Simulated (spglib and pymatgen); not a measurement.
## Ho$_{2}$C(NO)$_{2}$: a form to analyse

```
Ho2C(NO)2
1.0
    3.71291     0.00000     0.00000
   -1.85645     3.21547     0.00000
    0.00000     0.00000     8.18097
Ho C N O
2 1 2 2
Direct
  0.33333   0.66667   0.82343
  0.66667   0.33333   0.17657
  0.00000   0.00000   0.50000
  0.00000   0.00000   0.65110
  0.00000   0.00000   0.34890
  0.66667   0.33333   0.89720
  0.33333   0.66667   0.10280
```

**Question.** Give the reciprocal lattice vectors (with 2π) and the volume of the Brillouin zone.

**Answer.** rows in 1/Å:
```
1.6923  0.9770  0.0000
0.0000  1.9540  0.0000
0.0000  0.0000  0.7680
```

Zone volume 2.540 Å⁻³.

**Question.** How many irreducible k-points remain of a Γ-centred 12×12×4 mesh, with time reversal?

**Answer.** 69 of 576.

**Question.** Which high-symmetry points and path would a band plot use?

**Answer.** This is not unique; one that fits is the path of Hinuma et al. (seekpath, lattice type hP2): Γ–M, M–K, K–Γ, Γ–A, A–L, L–H, H–A, L–M, H–K.

```csv
point,k1,k2,k3
Γ,0.0000,0.0000,0.0000
M,0.5000,0.0000,0.0000
K,0.3333,0.3333,0.0000
A,0.0000,0.0000,0.5000
L,0.5000,0.0000,0.5000
H,0.3333,0.3333,0.5000
```

Coordinates from mp-20374 of the Materials Project (computed, not measured). Analysis: spglib and pymatgen, 0.01 Å.
